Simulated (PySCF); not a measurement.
Gas-phase reaction: CH3Si(OH)3 + C3H4 (propyne) → SiO(OH)2 + 2 C2H4

Energies from PySCF (xtb for GFN2), thermal terms from the rigid-rotor harmonic-oscillator model, ideal gas at 1 bar. † marks an energy on the PBE0/def2-TZVP geometry and frequencies; other levels use their own. MP2 and CCSD(T) freeze the core. All species are closed-shell singlets. B3LYP is the form with VWN-RPA correlation. CH3Si(OH)3, SiO(OH)2: computed as isolated molecules; such fragments, hydroxides, amides, oligomers or adducts are transient or little studied in the gas. MP2 isn't extrapolated to the basis-set limit. CCSD(T) isn't extrapolated to the basis-set limit. Warning, point group unlike the PBE0 one: CH3Si(OH)3 (GFN2-xTB).

```tsv
level	ΔH°(298 K), kJ
B3LYP/def2-TZVP†	139
CCSD(T)/def2-SVP†	?
GFN2-xTB	?
HF/def2-TZVP†	163
MP2/def2-SVP†	181
PBE/def2-TZVP†	144
r2SCAN/def2-TZVP†	?
LDA/def2-TZVP†	194
ωB97M-V/def2-TZVP†	?
```

Problem. What belongs in the gaps?

Solution. 
- CCSD(T)/def2-SVP†, ΔH°(298 K), kJ: 163
- GFN2-xTB, ΔH°(298 K), kJ: 33
- r2SCAN/def2-TZVP†, ΔH°(298 K), kJ: 164
- ωB97M-V/def2-TZVP†, ΔH°(298 K), kJ: 170
